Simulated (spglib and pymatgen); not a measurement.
## Ba2Ta2O7: one structure

```cif
data_Ba8O28Ta8
_chemical_formula_sum 'Ba8 Ta8 O28'
_space_group_name_H-M_alt 'Cmcm'
_space_group_IT_number 63
_space_group_name_Hall '-C 2c 2'
_cell_length_a 4.05161
_cell_length_b 27.38574
_cell_length_c 5.91418
_cell_angle_alpha 90.000
_cell_angle_beta 90.000
_cell_angle_gamma 90.000
loop_
_atom_site_label
_atom_site_type_symbol
_atom_site_symmetry_multiplicity
_atom_site_Wyckoff_symbol
_atom_site_fract_x
_atom_site_fract_y
_atom_site_fract_z
_atom_site_occupancy
Ba1 Ba 4 c 0.00000 0.70270 0.25000 1
Ba2 Ba 4 c 0.00000 0.44720 0.25000 1
Ta1 Ta 4 c 0.00000 0.16170 0.75000 1
Ta2 Ta 4 c 0.00000 0.05660 0.25000 1
O1 O 4 a 0.00000 0.00000 0.00000 1
O2 O 8 f 0.00000 0.10150 0.00320 1
O3 O 8 f 0.00000 0.20750 0.52330 1
O4 O 4 c 0.00000 0.55020 0.25000 1
O5 O 4 c 0.00000 0.34800 0.25000 1
```

Treat the ions as point charges Ba +2, Ta +5, O -2: what are the Madelung potentials and the lattice sum per formula unit?

Ewald energy -461.43 eV per Ba2Ta2O7 (-44522 kJ/mol). Potentials: Ba (4c at 0.000, 0.703, 0.250) -25.58 V, Ba (4c at 0.000, 0.447, 0.250) -14.39 V, Ta (4c at 0.000, 0.162, 0.750) -54.00 V, Ta (4c at 0.000, 0.057, 0.250) -46.77 V, O (4a) 29.20 V, O (8f at 0.000, 0.102, 0.003) 26.76 V, O (8f at 0.000, 0.208, 0.523) 16.95 V, O (4c at 0.000, 0.550, 0.250) 29.89 V, O (4c at 0.000, 0.348, 0.250) 23.04 V (zero of potential: the cell average). This is the point-charge term alone, without repulsion, polarisation or covalency.

Structure: Materials Project mp-770239, relaxed with DFT. (spglib and pymatgen; tolerance 0.01 Å.)
